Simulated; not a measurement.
Job for the program: R-B2PLYP/def2-TZVPPD on CH4O (SMILES CO). Files ending in .json are basis or fitting sets from the Basis Set Exchange.

Input for the program:
```yaml
crystal:
  periodic: [false, false, false]
  atoms:
    - {symbol: C, position_ang: [-0.58173787, 0.24636918, -0.50816241]}
    - {symbol: O, position_ang: [-0.49174612, -1.04741709, 0.07153543]}
    - {symbol: H, position_ang: [-0.55973876, 1.03851800, 0.24852788]}
    - {symbol: H, position_ang: [-1.53677625, 0.29443809, -1.02943758]}
    - {symbol: H, position_ang: [0.21909910, 0.42870512, -1.23286835]}
    - {symbol: H, position_ang: [0.32389587, -1.09707028, 0.58252401]}
basis:
  gaussian:
    orbitals: def2-TZVPPD.json
hamiltonian:
  xc: {name: B2PLYP}
magnetization: {spin_polarized: false}
correlation: {electrons: outside_noble_gas}
scf: {lower_state_search: off}
```

The log:

```
WARN dft: RAYON_NUM_THREADS=1 ignored (pool sized by the plan → 1); use --threads N
Functional definition: B2PLYP
these checks for a lower state are left out or cut short: stability, starts, cluster_reference, orbital_swaps, neighbouring_geometries, increment
integrals: 0.13 GiB planned
829 factors; integrals over basis functions are off by at most 9.5e-4 eV
mean field: 0.47 GiB planned
mean field evaluation 1: about -3141.1406 eV, gradient 4.0e1 eV
mean field evaluation 2: about -3141.1406 eV, gradient 4.0e1 eV
mean field evaluation 4: about -3144.1378 eV, gradient 4.3e0 eV
mean field evaluation 8: about -3144.1710 eV, gradient 2.1e-2 eV
mean field -3144.17103308 eV, -115.5461542702 hartree, gradient 3.6e-6 eV, S^2 0.000000; 0 other end points of the search recorded, 0 dependent functions left out
2 core orbitals not correlated
reference -3144.17116779 eV, -115.5461592204 hartree; 7, 7 occupied and 136, 136 virtual orbitals, 829 factors
second order -14.01070868 eV of doubles, -0.00000000 eV of singles
Total energy: -3147.95405913 eV, -115.6851779131 hartree
Checks for a lower state left out: stability, starts, cluster_reference, orbital_swaps, neighbouring_geometries, increment
```

Self-consistency was reached.

Cost: very roughly 2.2 core-seconds.
